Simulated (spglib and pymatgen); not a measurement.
Input:

```
CELL_PARAMETERS angstrom
      9.84092     0.00000     0.00000
      0.00000     5.86791     0.00000
     -0.00817     0.00000     8.08462
ATOMIC_POSITIONS crystal
  La 0.78720 0.04600 0.37690
  La 0.78720 0.95400 0.87690
  La 0.22360 0.45320 0.62590
  La 0.22360 0.54680 0.12590
  Mo 0.64530 0.50650 0.66130
  Mo 0.64530 0.49350 0.16130
  Mo 0.36540 0.00330 0.41160
  Mo 0.36540 0.99670 0.91160
  Br 0.03270 0.00090 0.62410
  Br 0.03270 0.99910 0.12410
  Br 0.97770 0.49830 0.37400
  Br 0.97770 0.50170 0.87400
  O  0.47130 0.50790 0.61960
  O  0.47130 0.49210 0.11960
  O  0.65620 0.43660 0.37520
  O  0.65620 0.56340 0.87520
  O  0.72850 0.23240 0.64780
  O  0.72850 0.76760 0.14780
  O  0.73270 0.23890 0.09700
  O  0.73270 0.76110 0.59700
  O  0.53940 0.98690 0.37220
  O  0.53940 0.01310 0.87220
  O  0.35400 0.06220 0.62520
  O  0.35400 0.93780 0.12520
  O  0.28180 0.26110 0.34590
  O  0.28180 0.73890 0.84590
  O  0.27860 0.26750 0.89760
  O  0.27860 0.73250 0.39760
```

Question: Determine the space group and list the independent atoms.

Answer: Monoclinic, point group m, Pearson symbol mP28; the primitive cell holds 28 atoms. Sites, in one of the equivalent choices of origin:

Space group Pc (No. 7); a = 9.841 Å, b = 5.868 Å, c = 8.085 Å, α = γ = 90.00°, β = 90.06°

```
atom  site  symmetry       x       y       z
----  ----  --------  ------  ------  ------
La      2a         1  0.7872  0.0460  0.3769
La      2a         1  0.2236  0.5468  0.1259
Mo      2a         1  0.6453  0.4935  0.1613
Mo      2a         1  0.3654  0.0033  0.4116
Br      2a         1  0.0327  0.0009  0.6241
Br      2a         1  0.9777  0.4983  0.3740
O       2a         1  0.4713  0.4921  0.1196
O       2a         1  0.6562  0.4366  0.3752
O       2a         1  0.7285  0.2324  0.6478
O       2a         1  0.7327  0.2389  0.0970
O       2a         1  0.5394  0.0131  0.8722
O       2a         1  0.3540  0.0622  0.6252
O       2a         1  0.2818  0.2611  0.3459
O       2a         1  0.2786  0.7325  0.3976
```

Coordinates from mp-1194207 of the Materials Project (computed, not measured). By spglib and pymatgen, symprec 0.01 Å.
